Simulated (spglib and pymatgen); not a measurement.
Space group R3c, hexagonal axes (No. 161); a = b = 5.4151 Å, c = 13.4288 Å, α = β = 90.00°, γ = 120.00°

```tsv
atom	site	symmetry	x	y	z
Al	6a	3.	0.0000	0.0000	0.2214
Bi	6a	3.	0.0000	0.0000	0.4944
O	18b	1	0.3232	0.2113	0.1269
```

Describe the stacking of atomic layers parallel to (100) and the surface mesh of an ideal cut.

Surface mesh 5.415 Å × 13.429 Å, angle 90.0°, area 72.72 Å². The stacking repeats (up to a lateral shift) every 1.563 Å. Layers (atoms within 0.1 Å grouped), per mesh:

```json
[
 {"layer": "1", "height (Å)": "0.00", "atoms": "O2", "formal charge": "-4", "gap to next (Å)": "0.47"},
 {"layer": "2", "height (Å)": "0.47", "atoms": "O2", "formal charge": "-4", "gap to next (Å)": "0.51"},
 {"layer": "3", "height (Å)": "0.97", "atoms": "O2 Al2 Bi2", "formal charge": "+8", "gap to next (Å)": "0.59"}
]
```

With formal charges Al +3, Bi +3, O -2: the layers are charged, but a repeat unit that starts at layer 2 has no dipole, Tasker type II (non-polar for that cut).

Coordinates from mp-551918 of the Materials Project (computed, not measured). Worked out with spglib and pymatgen to 0.01 Å.
